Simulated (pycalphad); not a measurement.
Effect of Zn content in Sn-Zn

All values are pycalphad results on the COST 507 light-alloy database (1999) (1 atm), not direct measurements. The data set is of 1999 and partly superseded. Amounts are mole fractions of atoms.

| alloy | liquidus (K) | first solid | solidus (K) | phases at 460 K |
|---|---|---|---|---|
| Sn-11.05Zn (at.%) | 477 | bct (Sn) | 472 | bct (Sn) 0.89, hcp (Zn) 0.11 |
| Sn-22.1Zn (at.%) | 517 | hcp (Zn) | 472 | bct (Sn) 0.78, hcp (Zn) 0.22 |
| Sn-33.15Zn (at.%) | … | hcp (Zn) | 472 | … |
| Sn-44.2Zn (at.%) | 594 | hcp (Zn) | 472 | bct (Sn) 0.56, hcp (Zn) 0.44 |
| Sn-66.3Zn (at.%) | 634 | hcp (Zn) | 472 | hcp (Zn) 0.66, bct (Sn) 0.34 |

### Question
Fill in the missing entries.

### Answer

- Sn-33.15Zn (at.%), liquidus (K): 560
- Sn-33.15Zn (at.%), phases at 460 K: bct (Sn) 0.67, hcp (Zn) 0.33
